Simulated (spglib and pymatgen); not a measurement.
Space group P2₁/c (No. 14); a = 4.985 Å, b = 8.384 Å, c = 8.350 Å, α = γ = 90.00°, β = 115.55°

| atom | site | symmetry | x | y | z |
|---|---|---|---|---|---|
| Li | 4e | 1 | 0.4421 | 0.3704 | 0.3338 |
| Sc | 2d | -1 | 0.5000 | 0.0000 | 0.5000 |
| P | 4e | 1 | 0.1588 | 0.6557 | 0.2660 |
| O | 4e | 1 | 0.1834 | 0.1745 | 0.3282 |
| O | 4e | 1 | 0.6844 | 0.3196 | 0.1899 |
| O | 4e | 1 | 0.2674 | 0.5578 | 0.1481 |
| O | 4e | 1 | 0.7605 | 0.0566 | 0.0616 |

List the strongest reflections for Cu Kα radiation (λ = 1.54184 Å).

Simulated powder pattern, Cu Kα, λ = 1.54184 Å (kinematic, ideal powder, no thermal factors, no anomalous dispersion; the 30 strongest lines at most, above 1 %, up to 2θ = 90°):

| 2θ (°) | d (Å) | I/Imax (%) | hkl |
|---|---|---|---|
| 15.82 | 5.604 | 55 | (011) |
| 21.20 | 4.192 | 7.8 | (020) |
| 22.43 | 3.963 | 66 | (110) |
| 23.37 | 3.807 | 100 | (-1 0 2) |
| 23.62 | 3.767 | 18 | (002) |
| 24.30 | 3.663 | 71 | (021) |
| 25.70 | 3.466 | 23 | (-1 1 2) |
| 28.01 | 3.186 | 42 | (-1 2 1) |
| 29.12 | 3.066 | 24 | (120) |
| 29.18 | 3.061 | 61 | (111) |
| 31.94 | 2.802 | 64 | (022) |
| 34.68 | 2.587 | 8.8 | (121) |
| 36.66 | 2.451 | 7.2 | (-2 0 2) |
| 37.90 | 2.374 | 14 | (130) |
| 38.04 | 2.366 | 16 | (-2 1 1) |
| 40.10 | 2.249 | 9.5 | (200) |
| 42.18 | 2.143 | 13 | (-2 1 3) |
| 42.45 | 2.129 | 11 | (131) |
| 43.17 | 2.095 | 11 | (122) |
| 46.34 | 1.959 | 8.9 | (-2 2 3) |
| 48.74 | 1.868 | 26 | (-1 2 4) |
| 49.79 | 1.831 | 16 | (042) |
| 51.99 | 1.759 | 8.6 | (221) |
| 52.71 | 1.736 | 9.3 | (-2 3 3) |
| 57.45 | 1.604 | 9.7 | (-3 1 3) |
| 57.91 | 1.592 | 13 | (231) |
| 59.35 | 1.557 | 7.8 | (133) |
| 62.83 | 1.479 | 7.8 | (-1 4 4) |
| 67.79 | 1.382 | 8.6 | (213) |
| 68.36 | 1.372 | 7.9 | (-1 0 6) |

The structure is the DFT-relaxed one (GGA, GGA+U or r2SCAN) of Materials Project entry mp-1193287. Worked out with spglib and pymatgen to 0.01 Å.
